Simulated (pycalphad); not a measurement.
Computed with pycalphad from the COST 507 light-alloy database (1999), at 1 atm. The data set is of 1999 and partly superseded. Phase fractions are per mole of atoms. Kinetics are ignored, which matters at the lower temperatures.

Q: Give the equilibrium state of Cr-80.4Cu (at.%) at 227 °C.

A: 
```
T = 500.00 K, P = 101325 Pa, N = 1 mol of atoms
G = -17048 J/mol, H = 5112 J/mol, S = 44.32 J/(mol K)  (SER reference)
chemical potentials (J/mol): Cr -13161, Cu -17995
phase             fraction      x(Cr)      x(Cu)
FCC_A1              0.8040   4.09e-09     1.0000
BCC_A2              0.1960     1.0000      1e-14
```

Q: Give the equilibrium state of Cr-80.4Cu (at.%) at 1327 °C.

A: LIQUID, fraction 0.860, with 93.5 Cu at.%; BCC_A2, fraction 0.140, with <0.01 Cu at.%.

FCC_A1 is fcc; BCC_A2 is bcc.
